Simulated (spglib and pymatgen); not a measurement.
The cell below is in an arbitrary setting: basis, origin, orientation and order of atoms are not standard.

```cif
data_Ni14Pr4
_chemical_formula_sum 'Ni14 Pr4'
_space_group_name_H-M_alt 'P 1'
_space_group_IT_number 1
_cell_length_a 13.55899
_cell_length_b 12.60409
_cell_length_c 12.60409
_cell_angle_alpha 157.127
_cell_angle_beta 141.572
_cell_angle_gamma 21.631
loop_
_space_group_symop_operation_xyz
  'x, y, z'
loop_
_atom_site_label
_atom_site_type_symbol
_atom_site_fract_x
_atom_site_fract_y
_atom_site_fract_z
_atom_site_occupancy
Ni1 Ni 0.48371 0.92147 0.23240 1
Ni2 Ni 0.98522 0.41996 0.23240 1
Ni3 Ni 0.76606 0.42299 0.66769 1
Ni4 Ni 0.15398 0.92147 0.39336 1
Ni5 Ni 0.26758 0.41996 0.16618 1
Ni6 Ni 0.87564 0.42147 0.45005 1
Ni7 Ni 0.37564 0.92147 0.95005 1
Ni8 Ni 0.26350 0.92147 0.17434 1
Ni9 Ni 0.37564 0.92147 0.45005 1
Ni10 Ni 0.59730 0.92147 0.50673 1
Ni11 Ni 0.48371 0.42299 0.73391 1
Ni12 Ni 0.26758 0.92147 0.66769 1
Ni13 Ni 0.37564 0.42147 0.95005 1
Ni14 Ni 0.48779 0.92147 0.72575 1
Pr1 Pr 0.02291 0.92147 0.65550 1
Pr2 Pr 0.82474 0.92147 0.05185 1
Pr3 Pr 0.92654 0.92147 0.84824 1
Pr4 Pr 0.72837 0.92147 0.24459 1
```

### Question
Reduce this cell to its standard setting and name the space group.

### Answer
Trigonal, point group -3m, Pearson symbol hR18; the primitive cell holds 18 atoms. Sites, in one of the equivalent choices of origin:

Space group R-3m, hexagonal axes (No. 166); a = 4.9983 Å, b = 4.9983 Å, c = 36.8078 Å, α = 90.00°, β = 90.00°, γ = 120.00°

```
atom  site  symmetry       x       y       z
----  ----  --------  ------  ------  ------
Pr      6c        3m  0.0000  0.0000  0.0509
Pr      6c        3m  0.0000  0.0000  0.1473
Ni      3b       -3m  0.0000  0.0000  0.5000
Ni      6c        3m  0.0000  0.0000  0.2783
Ni      6c        3m  0.0000  0.0000  0.3879
Ni      9e      .2/m  0.0000  0.5000  0.0000
Ni     18h        .m  0.0010  0.5005  0.1086
```

The structure is the DFT-relaxed one (GGA, GGA+U or r2SCAN) of Materials Project entry mp-1189779. Worked out with spglib and pymatgen to 0.01 Å.
